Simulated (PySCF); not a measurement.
Gas-phase reaction: NbCl5 + O → NbOCl3 + 2 Cl

Computed with PySCF and rigid-rotor harmonic-oscillator thermochemistry at 1 bar. † marks an energy on the PBE0/def2-TZVP geometry and frequencies; other levels use their own. MP2 freezes the core. Open shells (unrestricted): O (multiplicity 3), Cl (multiplicity 2); the rest are closed-shell singlets. Spin-orbit splitting is ignored; it lowers the true energy and changes the entropy of O, Cl. Nb: scalar-relativistic def2 core potential, no spin-orbit coupling. MP2 isn't extrapolated to the basis-set limit.

```tsv
level	ΔH°(298 K), kJ
BLYP/def2-TZVP†	[?]
HF/def2-TZVP†	-7
M06-2X/def2-TZVP†	[?]
MP2/def2-SVP†	-116
MP2/def2-TZVPP†	[?]
PBE/def2-SVP	[?]
PBE/def2-TZVP†	-52
PBE0/def2-TZVP	-34
r2SCAN/def2-TZVP†	-24
LDA/def2-TZVP†	-20
ωB97X-V/def2-TZVP†	-57
```

Q: Complete the blanks.

A: 
- BLYP/def2-TZVP†, ΔH°(298 K), kJ: -86
- M06-2X/def2-TZVP†, ΔH°(298 K), kJ: -44
- MP2/def2-TZVPP†, ΔH°(298 K), kJ: -87
- PBE/def2-SVP, ΔH°(298 K), kJ: -44
